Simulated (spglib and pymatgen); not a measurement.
The cell below is in an arbitrary setting: basis, origin, orientation and order of atoms are not standard.

```xyz
7
Lattice="-6.3082 2.5592 -0.7395 0.7308 -0.0934 3.8543 6.6697 1.3481 0.7656" Properties=species:S:1:pos:R:3 pbc="T T T"
La    -2.3677     2.2900     0.0118
La     0.5963     0.0360     1.3928
Ni     2.8145     1.7904     3.0122
O      5.0066     1.5904     2.5918
O     -3.6744     2.3959     2.2597
O      0.6224     1.9905     3.4327
O      2.4491     1.8371     1.0851
```

Problem. Determine the space group and list the independent atoms.

Solution. Tetragonal, point group 4/mmm, Pearson symbol tI14; the primitive cell holds 7 atoms. Sites, in one of the equivalent choices of origin:

Space group I4/mmm (No. 139); a = 3.924 Å, b = 3.924 Å, c = 12.520 Å, α = 90.00°, β = 90.00°, γ = 90.00°

```tsv
atom	site	symmetry	x	y	z
La	4e	4mm	0.0000	0.0000	0.3635
Ni	2a	4/mmm	0.0000	0.0000	0.0000
O	4e	4mm	0.0000	0.0000	0.1790
O	4c	mmm.	0.0000	0.5000	0.0000
```

Structure: Materials Project mp-21326, relaxed with DFT. By spglib and pymatgen, symprec 0.01 Å.
